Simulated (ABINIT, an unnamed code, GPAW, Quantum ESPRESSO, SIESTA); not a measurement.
**One structure in several programs: CsMg6B (P1, 8 atoms in the cell)**

Self-consistent single point.

```
CsMg6B
1.0
    3.48804     0.00000     0.00000
    0.00000     4.74721     7.04311
    0.00000    -4.74721     7.04311
Cs Mg B
1 6 1
Direct
  0.50919   0.83021   0.83697
  0.47386   0.29355   0.82971
  0.49455   0.84935   0.28669
  0.97042   0.25816   0.54696
  0.03225   0.52372   0.25271
  0.00500   0.57599   0.57891
  0.98326   0.17669   0.20742
  0.53146   0.49234   0.46064
```

All programs got the same cell, k-point mesh and kind of occupations (in the unnamed code's words: kpoints.mp_grid.grid = 5 2 2; scf.occupations.method = gaussian; scf.occupations.width = 0.1 eV); potentials, basis and cutoffs are each program's usual ones.

```csv
code,model,pressure (GPa),largest force (eV/Å),cutoff
SIESTA,"GGA PBEsol, numerical atomic orbitals DZP, PseudoDojo PBEsol standard norm-conserving potentials (rewritten from UPF to PSML)",0.53,1.334,grid 400 Ry
GPAW,"PBEsol, GPAW PAW datasets PBEsol (made by gpaw-setup)",–,1.026,900 eV
ABINIT,"PBEsol, norm-conserving pseudopotentials (PseudoDojo nc-sr-04 PBEsol standard)",-0.55,1.025,1143 eV
unnamed code,"PBEsol, PAW files made with PBE",-0.58,1.013,420 eV
Quantum ESPRESSO,"PBEsol, GBRV 1.5 ultrasoft (PBESOL) pseudopotentials",-0.57,1.016,40 Ry
```

Size of the force on each atom (eV/Å): Sizes of forces hide their directions.

```tsv
code	Cs1	Mg2	Mg3	Mg4	Mg5	Mg6	Mg7	B8
SIESTA	0.180	0.578	0.638	0.913	0.809	1.334	0.311	1.023
GPAW	0.125	0.354	0.442	0.538	0.444	1.026	0.179	0.991
ABINIT	0.124	0.359	0.439	0.540	0.446	1.025	0.178	0.988
unnamed code	0.123	0.352	0.442	0.531	0.438	1.013	0.178	0.982
Quantum ESPRESSO	0.123	0.353	0.442	0.532	0.439	1.016	0.178	0.983
```

A dash marks a value that a program does not give, or that is left out as unsure.

The spread over the programs that give each value: pressure within 1.11 GPa; largest force within 0.321 eV/Å.

The starting cell comes from a database of computed structures (which also holds hypothetical and non-ambient phases and stackings), without a prior relaxation at this level. Its atoms were displaced at random from the sites of space group no. 38. On the unnamed code's run: In the base run, forces exceed 1 eV/Å. Without a gap this mesh is coarse (it stands for a supercell whose shortest vector is 17 Å).

**Question.** Why do the programs differ, and what cannot be compared?

**Answer.** Differences of this kind can come from the potentials, where these differ, and from what each basis and cutoff leave unconverged. The zero of total energies and Fermi levels follows the potentials and each program's conventions, so they are not compared here. SIESTA uses small atom-centred bases, whose incompleteness enters pressures, forces and empty levels differently from a plane-wave cutoff. The unnamed code's pressure is given at a fixed set of plane waves, as the other plane-wave codes print theirs. The pressure of GPAW is left out: its cutoff lies under the one at which its stress was checked. In the pressure, SIESTA (by 1.11) lies more than 1 GPa from the median of the plane-wave programs. In the force vectors, SIESTA (by 0.394) lies more than 0.08 eV/Å from the median of the plane-wave programs.

The shared mesh is coarse (it stands for a supercell whose shortest vector is 17 Å), so the values are not converged in it.

Left out of this page: CP2K (unsound by tests on forces, stress, charge or solver warnings); FLEUR (stopped by limits of time or memory).

The unnamed code is an electronic-structure program.

Keys are those of the unnamed code.
